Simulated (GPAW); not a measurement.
# Settings that the conductance of a C4 chain between two Nb chains needs, part 2 of 3

How do the numerical settings move the conductance of a C4 chain between two Nb chains?

GPAW 26.7.0; GPAW LCAO, PAW setups; Landauer transmission from Green's functions with principal layers (ASE), zero bias.

So far, transmission at the Fermi level (one spin): step 2 (the reference run) 1.94; step 3 (14 atoms, SCF mesh 1×1×3) 1.95; step 4 (16 atoms, SCF mesh 1×1×3) 1.94; step 5 (varying the lead periods between scatterer and principal layer …) 1.93; step 6 (lead periods between scatterer and principal layer, 26 atoms …) 1.93.

## 8. Energy step: de = 0.2

The thermal integrals interpolate T(E), so the step must resolve what lies within a few kT of the Fermi level.

This step: GPAW LCAO, PAW setups; Landauer transmission from Green's functions with principal layers (ASE), zero bias (GPAW 26.7.0).

System of this step: C4 chain between two Nb chains. The cell holds 18 atoms: 14 Nb and 4 C. Its edges and angles: a = 9.000 Å, b = 9.000 Å, c = 37.809 Å, α = 90.0°, β = 90.0°, γ = 90.0°. Regions: left lead, 7 atoms (7 Nb); channel, 4 atoms (4 C); right lead, 7 atoms (7 Nb). Vacuum lies along a and b. The structure is stacked along c, and the current runs across the ab planes.

Contents of run.py:

```python
import json
import numpy as np
from ase import Atoms
from ase.transport.calculators import TransportCalculator
from gpaw import GPAW, FermiDirac
from gpaw.lcao.tools import get_lcao_hamiltonian
from scipy.linalg import eigh

# The junction with lead layers at both ends, along the third cell vector
device = Atoms(
    ['Nb', 'Nb', 'Nb', 'Nb', 'Nb', 'Nb', 'Nb', 'C', 'C', 'C', 'C', 'Nb', 'Nb', 'Nb', 'Nb', 'Nb', 'Nb', 'Nb'],
    positions=[
        [4.50000, 4.50000, 1.17500],
        [4.50000, 4.50000, 3.52500],
        [4.50000, 4.50000, 5.87500],
        [4.50000, 4.50000, 8.22500],
        [4.50000, 4.50000, 10.57500],
        [4.50000, 4.50000, 12.92500],
        [4.50000, 4.50000, 15.27500],
        [4.50000, 4.50000, 17.00450],
        [4.50000, 4.50000, 18.23450],
        [4.50000, 4.50000, 19.57450],
        [4.50000, 4.50000, 20.80450],
        [4.50000, 4.50000, 22.53400],
        [4.50000, 4.50000, 24.88400],
        [4.50000, 4.50000, 27.23400],
        [4.50000, 4.50000, 29.58400],
        [4.50000, 4.50000, 31.93400],
        [4.50000, 4.50000, 34.28400],
        [4.50000, 4.50000, 36.63400]],
    cell=[[9.0, 0.0, 0.0], [0.0, 9.0, 0.0], [0.0, 0.0, 37.809]],
    pbc=True)

# One principal layer of the lead: the first 5 atoms of the device
lead = Atoms(
    ['Nb', 'Nb', 'Nb', 'Nb', 'Nb'],
    positions=[
        [4.50000, 4.50000, 1.17500],
        [4.50000, 4.50000, 3.52500],
        [4.50000, 4.50000, 5.87500],
        [4.50000, 4.50000, 8.22500],
        [4.50000, 4.50000, 10.57500]],
    cell=[[9.0, 0.0, 0.0], [0.0, 9.0, 0.0], [0.0, 0.0, 11.75]],
    pbc=True)

settings = dict(mode='lcao', basis='szp(dzp)', xc='LDA', h=0.2,
                occupations=FermiDirac(0.1), maxiter=250,
                mixer=dict(beta=0.1, nmaxold=8, weight=100.0),
                convergence=dict(density=0.0001))
energies = np.arange(-2, 2 + 1e-9, 0.2)
eta = 0.0001
n1, n2 = 1, 1
# k and -k transmit alike, so half of the mesh across the current serves
mesh = [(i, j) for i in range(n1) for j in range(n2) if (i, j) <= (-i % n1, -j % n2)]
weights = np.array([1 if (i, j) == (-i % n1, -j % n2) else 2 for i, j in mesh]) / (n1 * n2)

# [... helper functions left out ...]
fermi_lead = ground_state(lead, (1, 1, 10), 'lead.txt')
fermi_device = ground_state(device, (1, 1, 2), 'device.txt')
# [... loop over the mesh left out, but for ...]
        # Shift the lead onto the potential of the device's first layer
        shift = ((H[:, 0, 0] - H0[:, 0, 0]) / S0[0, 0]).real.mean()
# [...]
kT = 8.617333e-5 * 300
bias = [0.1, 0.2, 0.5, 1.0, 1.5, 2.0]
# [... integrals and printing left out ...]
```

On the command line:

```console
$ OMP_NUM_THREADS=1 OPENBLAS_NUM_THREADS=2 python run.py
```

Wall time 5.2 min (2 threads of Intel Xeon Platinum 8259CL at 2.50GHz (Skylake/Cascade Lake), shared host); peak memory 1.4 GiB.

Numbers from this step:

```
conductance                                             : 1.937 G₀
largest misfit of the first principal layer             : 0.08464 eV
shift that aligns the lead                              : 0.04567 eV
basis functions of the junction                         : 260
transmission at the Fermi level (one spin)              : 1.939
open channels of the lead at the Fermi level (one spin) : 6
```

One spin. Table of transmission, zone mean by energy, zero at the Fermi level:

```tsv
energy (eV)	transmission, zone mean
-2.00	1.23
-1.80	1.50
-1.60	1.73
-1.40	1.85
-1.20	1.85
-1.00	1.82
-0.80	1.79
-0.60	1.82
-0.40	1.87
-0.20	1.92
0.00	1.94
0.20	1.94
0.40	1.93
0.60	1.92
0.80	1.93
1.00	1.93
1.20	1.93
1.40	1.90
1.60	1.88
1.80	1.90
2.00	0.0180
```

Crossings of the lead's bands, unfolded to its shortest repeat. Table of open channels, zone mean by energy, zero at the Fermi level:

```tsv
energy (eV)	open channels, zone mean
-2.00	3
-1.80	3
-1.60	3
-1.40	3
-1.20	4
-1.00	4
-0.80	4
-0.60	4
-0.40	4
-0.20	6
0.00	6
0.20	6
0.40	6
0.60	6
0.80	6
1.00	6
1.20	6
1.40	6
1.60	6
1.80	6
2.00	4
```

Not self-consistent under bias; the bias window is split evenly. The current through one cell, from the zero-bias transmission by bias:

```tsv
bias (V)	current through one cell, from the zero-bias transmission (μA)
0.100	15.0
0.200	30.0
0.500	74.8
1.000	149
1.500	221
2.000	293
```

The conductance equals that of the base run to 0.2 %.

## 9. Varying the energy step: de = 0.1

run.py, as its differences from that of step 8:

```diff
@@ -49,3 +49,3 @@
                 convergence=dict(density=0.0001))
-energies = np.arange(-2, 2 + 1e-9, 0.2)
+energies = np.arange(-2, 2 + 1e-9, 0.1)
 eta = 0.0001
```

It took 5.9 min on 2 threads; peak memory 1.4 GiB.

This step gave:

```
conductance : 1.938 G₀
```

One spin. Table of transmission, zone mean by energy, zero at the Fermi level:

```tsv
energy (eV)	transmission, zone mean
-2.00	1.23
-1.90	1.37
-1.70	1.63
-1.60	1.73
-1.40	1.85
-1.30	1.86
-1.20	1.85
-1.00	1.82
-0.90	1.80
-0.80	1.79
-0.60	1.82
-0.50	1.84
-0.30	1.90
-0.20	1.92
-0.10	1.93
0.00	1.94
0.10	1.94
0.20	1.94
0.30	1.93
0.50	1.92
0.60	1.92
0.80	1.93
0.90	1.93
1.00	1.93
1.20	1.93
1.30	1.92
1.40	1.90
1.60	1.88
1.70	1.90
1.90	1.37
2.00	0.0180
```

Crossings of the lead's bands, unfolded to its shortest repeat. Open channels, zone mean against energy, zero at the Fermi level:

```tsv
energy (eV)	open channels, zone mean
-2.00	3
-1.90	3
-1.70	3
-1.60	3
-1.40	3
-1.30	3
-1.20	4
-1.00	4
-0.90	4
-0.80	4
-0.60	4
-0.50	4
-0.30	6
-0.20	6
-0.10	6
0.00	6
0.10	6
0.20	6
0.30	6
0.50	6
0.60	6
0.80	6
0.90	6
1.00	6
1.20	6
1.30	6
1.40	6
1.60	6
1.70	6
1.90	4
2.00	4
```

Not self-consistent under bias; the bias window is split evenly. The current through one cell, from the zero-bias transmission by bias:

```tsv
bias (V)	current through one cell, from the zero-bias transmission (μA)
0.100	15.0
0.200	30.0
0.500	74.8
1.000	149
1.500	221
2.000	293
```

The conductance equals that of the base run to 0.2 %.

## 10. Energy step: de = 0.025

run.py, as its differences from that of step 9:

```diff
@@ -49,3 +49,3 @@
                 convergence=dict(density=0.0001))
-energies = np.arange(-2, 2 + 1e-9, 0.1)
+energies = np.arange(-2, 2 + 1e-9, 0.025)
 eta = 0.0001
```

It took 6.2 min on 2 threads; peak memory 1.4 GiB.

One spin. Transmission, zone mean against energy, zero at the Fermi level:

energy (eV), transmission, zone mean and a bar:
```
   -2.000       1.23 ###################
   -1.900       1.37 #####################
   -1.800       1.50 #######################
   -1.700       1.63 #########################
   -1.600       1.73 ###########################
   -1.500       1.81 ############################
   -1.400       1.85 #############################
   -1.300       1.86 #############################
   -1.200       1.85 #############################
   -1.100       1.84 ############################
   -1.000       1.82 ############################
   -0.900       1.80 ############################
   -0.800       1.79 ############################
   -0.700       1.80 ############################
   -0.600       1.82 ############################
   -0.500       1.84 ############################
   -0.400       1.87 #############################
   -0.300       1.90 #############################
   -0.200       1.92 ##############################
   -0.100       1.93 ##############################
    0.000       1.94 ##############################
    0.100       1.94 ##############################
    0.200       1.94 ##############################
    0.300       1.93 ##############################
    0.400       1.93 ##############################
    0.500       1.92 ##############################
    0.600       1.92 ##############################
    0.700       1.92 ##############################
    0.800       1.93 ##############################
    0.900       1.93 ##############################
    1.000       1.93 ##############################
    1.100       1.93 ##############################
    1.200       1.93 ##############################
    1.300       1.92 ##############################
    1.400       1.90 #############################
    1.500       1.89 #############################
    1.600       1.88 #############################
    1.700       1.90 #############################
    1.800       1.90 #############################
    1.900       1.37 #####################
    2.000       0.02
```

The conductance equals that of the base run to 0.2 %.

## 11. Varying the energy step: de = 0.0125

run.py, as its differences from that of step 10:

```diff
@@ -49,3 +49,3 @@
                 convergence=dict(density=0.0001))
-energies = np.arange(-2, 2 + 1e-9, 0.025)
+energies = np.arange(-2, 2 + 1e-9, 0.0125)
 eta = 0.0001
```

The job ended after 6.2 min (2 threads; peak memory 1.4 GiB).

The conductance equals that of the base run to 0.2 %.

## 12. Convergence in the energy step

This step: convergence of the conductance (GPAW 26.7.0).

The conductance stays at 1.94 G₀ for energy step from 0.0125 to 0.2 eV.

## 13. Varying the k-points along the junction cell: kz = 1

The junction cell repeats along the current in the SCF; more points there keep its states from feeling the period.

This step: GPAW LCAO, PAW setups; Landauer transmission from Green's functions with principal layers (ASE), zero bias (GPAW 26.7.0).

run.py, as its differences from that of step 11:

```diff
@@ -49,3 +49,3 @@
                 convergence=dict(density=0.0001))
-energies = np.arange(-2, 2 + 1e-9, 0.0125)
+energies = np.arange(-2, 2 + 1e-9, 0.05)
 eta = 0.0001
@@ -58,3 +58,3 @@
 fermi_lead = ground_state(lead, (1, 1, 10), 'lead.txt')
-fermi_device = ground_state(device, (1, 1, 2), 'device.txt')
+fermi_device = ground_state(device, (1, 1, 1), 'device.txt')
 # [... loop over the mesh left out, but for ...]
```

It took 4.3 min on 2 threads; peak memory 1.4 GiB.

This step gave:

```
conductance                                 : 1.949 G₀
largest misfit of the first principal layer : 0.09794 eV
shift that aligns the lead                  : -0.007367 eV
transmission at the Fermi level (one spin)  : 1.949
```

One spin. Table of transmission, zone mean by energy, zero at the Fermi level:

energy (eV), transmission, zone mean and a bar:
```
    -2.00       1.35 #####################
    -1.85       1.52 #######################
    -1.70       1.71 ##########################
    -1.60       1.81 ############################
    -1.45       1.88 #############################
    -1.30       1.89 #############################
    -1.15       1.85 #############################
    -1.05       1.83 ############################
    -0.90       1.81 ############################
    -0.75       1.81 ############################
    -0.60       1.85 ############################
    -0.50       1.88 #############################
    -0.35       1.92 #############################
    -0.20       1.94 ##############################
    -0.05       1.95 ##############################
     0.00       1.95 ##############################
     0.05       1.95 ##############################
     0.20       1.94 ##############################
     0.35       1.94 ##############################
     0.50       1.93 ##############################
     0.60       1.93 ##############################
     0.75       1.94 ##############################
     0.90       1.94 ##############################
     1.05       1.94 ##############################
     1.15       1.94 ##############################
     1.30       1.93 ##############################
     1.45       1.92 ##############################
     1.60       1.92 #############################
     1.70       1.92 #############################
     1.85       1.69 ##########################
     2.00       0.00
```

Not self-consistent under bias; the bias window is split evenly. Table of current through one cell, from the zero-bias transmission by bias:

```tsv
bias (V)	current through one cell, from the zero-bias transmission (μA)
0.100	15.1
0.200	30.2
0.500	75.3
1.000	150
1.500	223
2.000	296
```

The conductance, 1.95 G₀, lies 0.6 % above that of the base run.

## 14. Varying the k-points along the junction cell: kz = 6

run.py, as its differences from that of step 13:

```diff
@@ -58,3 +58,3 @@
 fermi_lead = ground_state(lead, (1, 1, 10), 'lead.txt')
-fermi_device = ground_state(device, (1, 1, 1), 'device.txt')
+fermi_device = ground_state(device, (1, 1, 6), 'device.txt')
 # [... loop over the mesh left out, but for ...]
```

It took 7.2 min on 2 threads; peak memory 1.4 GiB.

Numbers from this step:

* conductance: 1.939 G₀
* largest misfit of the first principal layer: 0.08090 eV
* shift that aligns the lead: 0.03913 eV
* transmission at the Fermi level (one spin): 1.940

One spin. Transmission, zone mean against energy, zero at the Fermi level:

```tsv
energy (eV)	transmission, zone mean
-2.00	1.24
-1.90	1.38
-1.80	1.51
-1.70	1.63
-1.55	1.78
-1.45	1.83
-1.35	1.86
-1.25	1.86
-1.15	1.85
-1.05	1.83
-0.90	1.80
-0.80	1.80
-0.70	1.80
-0.60	1.82
-0.50	1.85
-0.40	1.88
-0.25	1.91
-0.15	1.93
-0.05	1.94
0.00	1.94
0.05	1.94
0.10	1.94
0.15	1.94
0.25	1.94
0.40	1.93
0.50	1.92
0.60	1.92
0.70	1.92
0.80	1.93
0.90	1.93
1.05	1.94
1.15	1.93
1.25	1.93
1.35	1.91
1.45	1.90
1.55	1.89
1.70	1.90
1.80	1.89
1.90	1.35
2.00	0.00558
```

Not self-consistent under bias; the bias window is split evenly. Table of current through one cell, from the zero-bias transmission by bias:

```tsv
bias (V)	current through one cell, from the zero-bias transmission (μA)
0.100	15.0
0.200	30.0
0.500	74.9
1.000	149
1.500	221
2.000	294
```

The conductance equals that of the base run to 0.2 %.

## 15. Convergence in the k-points along the junction cell

This step: convergence of the conductance (GPAW 26.7.0).

Table of conductance by k-points along the junction cell:

```tsv
k-points along the junction cell	conductance (G₀)
1.00	1.95
2.00	1.94
6.00	1.94
```

## 16. Width of the vacuum box

The images of the wire across the vacuum must not overlap or polarise each other.

This step: GPAW LCAO, PAW setups; Landauer transmission from Green's functions with principal layers (ASE), zero bias (GPAW 26.7.0).

The cell differs from the one that the last finished run ended in (a 9.000 → 5.000 Å, b 9.000 → 5.000 Å).

Contents of run.py:

```python
import json
import numpy as np
from ase import Atoms
from ase.transport.calculators import TransportCalculator
from gpaw import GPAW, FermiDirac
from gpaw.lcao.tools import get_lcao_hamiltonian
from scipy.linalg import eigh

# The junction with lead layers at both ends, along the third cell vector
device = Atoms(
    ['Nb', 'Nb', 'Nb', 'Nb', 'Nb', 'Nb', 'Nb', 'C', 'C', 'C', 'C', 'Nb', 'Nb', 'Nb', 'Nb', 'Nb', 'Nb', 'Nb'],
    positions=[
        [2.50000, 2.50000, 1.17500],
        [2.50000, 2.50000, 3.52500],
        [2.50000, 2.50000, 5.87500],
        [2.50000, 2.50000, 8.22500],
        [2.50000, 2.50000, 10.57500],
        [2.50000, 2.50000, 12.92500],
        [2.50000, 2.50000, 15.27500],
        [2.50000, 2.50000, 17.00450],
        [2.50000, 2.50000, 18.23450],
        [2.50000, 2.50000, 19.57450],
        [2.50000, 2.50000, 20.80450],
        [2.50000, 2.50000, 22.53400],
        [2.50000, 2.50000, 24.88400],
        [2.50000, 2.50000, 27.23400],
        [2.50000, 2.50000, 29.58400],
        [2.50000, 2.50000, 31.93400],
        [2.50000, 2.50000, 34.28400],
        [2.50000, 2.50000, 36.63400]],
    cell=[[5.0, 0.0, 0.0], [0.0, 5.0, 0.0], [0.0, 0.0, 37.809]],
    pbc=True)

# One principal layer of the lead: the first 5 atoms of the device
lead = Atoms(
    ['Nb', 'Nb', 'Nb', 'Nb', 'Nb'],
    positions=[
        [2.50000, 2.50000, 1.17500],
        [2.50000, 2.50000, 3.52500],
        [2.50000, 2.50000, 5.87500],
        [2.50000, 2.50000, 8.22500],
        [2.50000, 2.50000, 10.57500]],
    cell=[[5.0, 0.0, 0.0], [0.0, 5.0, 0.0], [0.0, 0.0, 11.75]],
    pbc=True)

settings = dict(mode='lcao', basis='szp(dzp)', xc='LDA', h=0.2,
                occupations=FermiDirac(0.1), maxiter=250,
                mixer=dict(beta=0.1, nmaxold=8, weight=100.0),
                convergence=dict(density=0.0001))
energies = np.arange(-2, 2 + 1e-9, 0.05)
eta = 0.0001
n1, n2 = 1, 1
# k and -k transmit alike, so half of the mesh across the current serves
mesh = [(i, j) for i in range(n1) for j in range(n2) if (i, j) <= (-i % n1, -j % n2)]
weights = np.array([1 if (i, j) == (-i % n1, -j % n2) else 2 for i, j in mesh]) / (n1 * n2)

# [... helper functions left out ...]
fermi_lead = ground_state(lead, (1, 1, 10), 'lead.txt')
fermi_device = ground_state(device, (1, 1, 2), 'device.txt')
# [... loop over the mesh left out, but for ...]
        # Shift the lead onto the potential of the device's first layer
        shift = ((H[:, 0, 0] - H0[:, 0, 0]) / S0[0, 0]).real.mean()
# [...]
kT = 8.617333e-5 * 300
bias = [0.1, 0.2, 0.5, 1.0, 1.5, 2.0]
# [... integrals and printing left out ...]
```

It took 13 min on 2 threads; peak memory 0.9 GiB.

Numbers from this step:

- conductance: 1.948 G₀
- largest coupling past the next principal layer: 1.92e-7 eV
- largest misfit of the first principal layer: 0.08259 eV
- shift that aligns the lead: 0.03213 eV
- transmission at the Fermi level (one spin): 1.948

One spin. The transmission, zone mean by energy, zero at the Fermi level:

```tsv
energy (eV)	transmission, zone mean
-2.000	0.956
-1.800	1.30
-1.600	1.53
-1.400	1.73
-1.200	1.83
-1.000	1.84
-0.800	1.82
-0.600	1.81
-0.400	1.84
-0.200	1.90
0.000	1.95
0.200	1.98
0.400	1.98
0.500	1.99
0.600	1.98
0.800	1.98
1.000	1.97
1.200	1.97
1.400	1.96
1.600	1.96
1.800	1.95
2.000	1.95
```

Not self-consistent under bias; the bias window is split evenly. Table of current through one cell, from the zero-bias transmission by bias:

```tsv
bias (V)	current through one cell, from the zero-bias transmission (μA)
0.100	15.1
0.200	30.2
0.500	75.2
1.000	150
1.500	223
2.000	297
```

The conductance, 1.95 G₀, lies 0.5 % above that of the base run.

(Continued in part 3 of 3.)

[Logs are printed without paths, hosts, clocks, repeated set-up lines and the standing remarks that a program may print on its own settings, such as how far it seeks lower states.]

[Hosts, paths, dates, database ids (printed as entryN), source tags and the programs' standing remarks are cut or masked in the printed files.]
